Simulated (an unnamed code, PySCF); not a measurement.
System: AlH₂, charge 0, multiplicity 2. 
Coordinates optimised at B3LYP-D3(BJ)/def2-TZVP (unnamed code):
SMILES: [AlH2]
```xyz
3

Al     0.0874     0.0163     0.0646
H     -0.3521    -1.4588    -0.3706
H     -0.7845     1.2463    -0.4697
```
Charge 0, spin multiplicity 2.

Dipole moments at this geometry, in debye (magnitudes).

```tsv
level	program	dipole (D)
HF/def2-TZVPD	PySCF	0.50
SVWN5/def2-TZVPD	unnamed code	0.39
PBE/def2-TZVPD	unnamed code	0.41
revPBE/def2-TZVPD	unnamed code	0.42
BP86/def2-TZVPD	PySCF	0.44
r2SCAN/def2-TZVPD	unnamed code	[?]
B97M-V/def2-TZVPD	unnamed code	0.69
PBE0/def2-TZVPD	unnamed code	0.43
M06-2X/def2-TZVPD	PySCF	0.65
HSE06/def2-TZVPD	unnamed code	0.43
CAM-B3LYP/def2-TZVPD	unnamed code	0.50
LC-wPBE/def2-TZVPD	unnamed code	0.43
wB97X-V/def2-TZVPD	unnamed code	0.41
CCSD(T)/aug-cc-pV(D+d)Z	unnamed code	[?]
```

Fill in the missing entries.


- r2SCAN/def2-TZVPD, dipole (D): 0.46
- CCSD(T)/aug-cc-pV(D+d)Z, dipole (D): 0.46
